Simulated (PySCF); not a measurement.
**Exercise with solution: entropy of an ideal gas**

GeHF2Br, SMILES [F][GeH]([Br])[F].

Geometry optimised at PBE-D3(BJ)/def2-SVP. This is a generated structure with no PubChem entry under its InChIKey; it may be hypothetical.

PBE-D3(BJ)/def2-SVP run with PySCF gives the harmonic wavenumbers 149, 184, 237, 321, 671, 687, 703, 724, 2141 cm⁻¹ and the rotational temperatures 0.2633, 0.0752, 0.0646 K. The molar mass is 191.54 g/mol, the symmetry number 1, the spin multiplicity 1.

Work out the entropy at 298.15 K and 1 atm in the rigid-rotor, harmonic-oscillator model.


Translation (Sackur–Tetrode at 1 atm): S = R[1.5 ln M + 2.5 ln T − 1.16487] = 174.3 J/(mol K).
Rotation: q = (√π/σ) T^1.5/√(θA θB θC) = 255000, S = R[ln q + 3/2] = 116.0 J/(mol K).
Vibration: with u = 1.4388 ν/T, each mode gives R[u/(e^u − 1) − ln(1 − e^−u)]:
```csv
ν (cm⁻¹),modes,u,S (J/(mol K))
149,1,0.72,11.23
184,1,0.89,9.57
237,1,1.14,7.64
321,1,1.55,5.46
671,1,3.24,1.43
687,1,3.32,1.35
703,1,3.39,1.27
724,1,3.49,1.17
```
The stiffer modes add less than 0.005 each. Sum 39.1 J/(mol K).
Spin: R ln 1 = 0.0 J/(mol K).
Total 329.4 J/(mol K); the program's own thermochemistry gives 329.4. Translation makes up 53 % and vibration 12 %. Anharmonicity, hindered rotation and orbital degeneracy are left out.
